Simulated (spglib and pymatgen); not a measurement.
Simulated powder pattern, Co Kα, λ = 1.79026 Å (kinematic, ideal powder, no thermal factors, no anomalous dispersion; the 14 strongest lines at most, above 1 %, up to 2θ = 90°):

| 2θ (°) | I/Imax (%) |
|---|---|
| 26.09 | 22 |
| 26.23 | 32 |
| 29.36 | 21 |
| 36.41 | 18 |
| 37.33 | 100 |
| 38.43 | 22 |
| 38.80 | 12 |
| 47.04 | 13 |
| 53.67 | 13 |
| 53.97 | 16 |
| 55.76 | 14 |
| 61.24 | 19 |
| 67.92 | 11 |
| 68.78 | 21 |

### Question
Pick the candidate that matches the pattern.
A) GdScO3, Pnma (No. 62), a = 5.7568 Å, b = 7.9626 Å, c = 5.4903 Å, α = β = γ = 90.00°
B) CeScO3, Pnma (No. 62), a = 5.8191 Å, b = 8.0492 Å, c = 5.6221 Å, α = β = γ = 90.00°
C) TbScO3, Pnma (No. 62), a = 5.7302 Å, b = 7.9321 Å, c = 5.4396 Å, α = β = γ = 90.00°
D) LaScO3, Pnma (No. 62), a = 5.8035 Å, b = 8.1023 Å, c = 5.6851 Å, α = β = γ = 90.00°

### Answer
C, TbScO3, Pnma (No. 62), a = 5.7302 Å, b = 7.9321 Å, c = 5.4396 Å, α = β = γ = 90.00°

Other candidates: CeScO3, DFT-relaxed, Materials Project mp-777413; GdScO3, DFT-relaxed, Materials Project mp-5690; LaScO3, DFT-relaxed, Materials Project mp-31116.

The structure is the DFT-relaxed one (GGA, GGA+U or r2SCAN) of Materials Project entry mp-31119. (spglib and pymatgen; tolerance 0.01 Å.)
